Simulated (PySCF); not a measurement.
Gas-phase reaction: Si₂O₂ + 4 SiH₂ = 2 H₃SiOH + 4 Si

Method: PySCF energies plus ideal-gas RRHO corrections (1 bar). † marks an energy on the PBE0/def2-TZVP geometry and frequencies; other levels use their own. CCSD(T) freezes the core. 6-31G* has spherical d functions here. Open shells (unrestricted): Si (multiplicity 3, electronic degeneracy 9); the rest are closed-shell singlets. Spin-orbit splitting is ignored; it lowers the true energy and changes the entropy of Si. B3LYP is the form with VWN-RPA correlation. Si₂O₂, H₃SiOH: computed as isolated molecules; such fragments, hydroxides, amides, oligomers or adducts are transient or little studied in the gas. CCSD(T) isn't extrapolated to the basis-set limit; its ΔH°(298 K) is 478.1 kJ in def2-SVP and 548.0 kJ in def2-TZVPP. The harmonic model lacks anharmonicity and excited electronic states, which grow with temperature; levels with a mode under 35 cm⁻¹ are left out. Internal rotation in H₃SiOH is treated as a harmonic vibration of one conformer, which makes the entropy rough.

ΔH° and ΔS° at 298 K: B3LYP/6-31G* 573 kJ, 86 J/K; CCSD(T)/def2-SVP† 478 kJ, 90 J/K; CCSD(T)/def2-TZVPP† 548 kJ, 90 J/K.

Q: With the heat capacities included, give log10 K (1 bar) at 600, 800, 1200, 1600, 2000 K from B3LYP/6-31G*, CCSD(T)/def2-SVP†, CCSD(T)/def2-TZVPP†.

A: 
```csv
T (K),B3LYP/6-31G*,CCSD(T)/def2-SVP†,CCSD(T)/def2-TZVPP†
600,-45.3,-36.9,-43.0
800,-32.8,-26.4,-30.9
1200,-20.1,-15.7,-18.8
1600,-13.7,-10.4,-12.6
2000,-9.8,-7.1,-8.9
```
